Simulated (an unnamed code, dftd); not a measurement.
Reaction: C2H6O2 (ethane-1,2-diol, SMILES C(CO)O) → 2 CH3O (SMILES [CH2]O, doublet) (the C-C bond breaks)
Each species at its own B3LYP-D3(BJ)/def2-TZVP minimum (unnamed code), one conformer.

Wanted: bond dissociation energy (enthalpy at 298 K, B3LYP-D3(BJ) rigid-rotor harmonic-oscillator terms), in kcal/mol. UHF or UKS for unpaired electrons; spin-orbit terms are left out. Cores are frozen in correlated methods. Rows without X2C or -DK are non-relativistic. CBS(X,Y): correlation extrapolated as X^-3, Hartree-Fock from the larger set. A bracket is a step between two methods taken in the basis named. The functionals are non-relativistic, so their misses hold any scalar relativity. 'core' is core correlation in cc-pwCVTZ, 'X2C' scalar relativity in cc-pVTZ-DK, both at CCSD(T).

From measured enthalpies of formation at 298 K: 85.4 kcal/mol (Active Thermochemical Tables 1.112 (ions: stationary electron), as tabulated in the package chemicals). The calculations leave out spin-orbit terms.

| level | program | bond dissociation energy (kcal/mol) | error against that value |
|---|---|---|---|
| PBE-D3(BJ)/def2-TZVPD | unnamed code + dftd3 | 80.3 | -5.1 |
| B3LYP-D3(BJ)/def2-TZVPD | unnamed code + dftd3 | 78.2 | -7.2 |
| CCSD/CBS(cc-pVTZ,cc-pVQZ) | unnamed code | 83.9 | -1.5 |
| CCSD(T)/CBS(cc-pVTZ,cc-pVQZ) | unnamed code | 86.0 | 0.6 |
| CCSDT(Q)/cc-pVDZ | unnamed code | 82.4 | -3.0 |
| CCSD(T)/CBS(cc-pVTZ,cc-pVQZ) + [CCSDT(Q) - CCSD(T)]/cc-pVDZ + core + X2C | unnamed code | 86.0 | 0.6 |
